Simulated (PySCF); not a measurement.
Ligands exchanged one at a time, Si Br-OH. Gas-phase values, no solvent. One relaxed conformer stands for each flexible species; it need not be the lowest. Strings in code marks are SMILES.

Level of theory: B3LYP-D3(BJ)/def2-TZVP // PBE0-D4/def2-TZVP (PySCF). B3LYP has the VWN-RPA correlation part, as in Gaussian. Delta-SCF ions had no search for a lower state. Excitations are Tamm–Dancoff values on a coarser integration grid. The basis has no diffuse functions, so Rydberg states are missing or too high.

```
species                                                                                       LUMO (eV)  S1–T1 gap (TDA) (eV)  vertical ionisation energy (Delta-SCF) (eV)  T1 excitation (TDA) (eV)  HOMO–LUMO gap (eV)  S1 oscillator strength
--------------------------------------------------------------------------------------------  ---------  --------------------  -------------------------------------------  ------------------------  ------------------  ----------------------
0 of 4 Br replaced by OH (`Br[Si](Br)(Br)Br`)                                                     -1.89                     –                                        10.33                         –                6.52                       ?
1 of 4 Br replaced by OH                                                                          -1.22                  0.38                                        10.31                      5.61                7.01                       ?
2 of 4 Br replaced by OH (`O[Si](O)(Br)Br` (H–O–Si–Br torsion -66°, Br–Si–O–H torsion -46°))      -0.50                     ?                                            ?                      6.20                7.65                   0.021
3 of 4 Br replaced by OH                                                                              ?                  0.29                                        10.84                      6.94                8.19                   0.025
4 of 4 Br replaced by OH (`O[Si](O)(O)O`)                                                             –                  0.30                                            ?                      7.50                8.91                   0.007
```

Problem. Complete the blanks.

Solution. 
- 0 of 4 Br replaced by OH (`Br[Si](Br)(Br)Br`), S1 oscillator strength: 0.000
- 1 of 4 Br replaced by OH, S1 oscillator strength: 0.000
- 2 of 4 Br replaced by OH (`O[Si](O)(Br)Br` (H–O–Si–Br torsion -66°, Br–Si–O–H torsion -46°)), S1–T1 gap (TDA) (eV): 0.44
- 2 of 4 Br replaced by OH (`O[Si](O)(Br)Br` (H–O–Si–Br torsion -66°, Br–Si–O–H torsion -46°)), vertical ionisation energy (Delta-SCF) (eV): 10.42
- 3 of 4 Br replaced by OH, LUMO (eV): -0.08
- 4 of 4 Br replaced by OH (`O[Si](O)(O)O`), vertical ionisation energy (Delta-SCF) (eV): 11.28
